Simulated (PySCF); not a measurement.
Gas-phase reaction: 2 GeH2 + 2 HCl ⇌ GeH2Cl2 + GeH4

Method: PySCF energies plus ideal-gas RRHO corrections (1 bar). † marks an energy on the PBE0/def2-TZVP geometry and frequencies. All species are closed-shell singlets. B3LYP is the form with VWN-RPA correlation. Ge: all electrons, no relativistic terms. GeH2: computed as isolated molecules; such fragments, hydroxides, amides, oligomers or adducts are transient or little studied in the gas.

LDA/def2-TZVP† gives ΔH°(298 K) = -522 kJ.

**Question.** What do B3LYP/def2-TZVP†, PBE0/def2-QZVP†, BLYP/def2-TZVP† give?

**Answer.** B3LYP/def2-TZVP†: -421 kJ; PBE0/def2-QZVP†: -464 kJ; BLYP/def2-TZVP†: -391 kJ. For scale, ΔH°(298 K) is -522 kJ at this level, -452 kJ at ωB97M-V/def2-TZVP†, and runs from -522 to -346 kJ over the 20 levels computed.
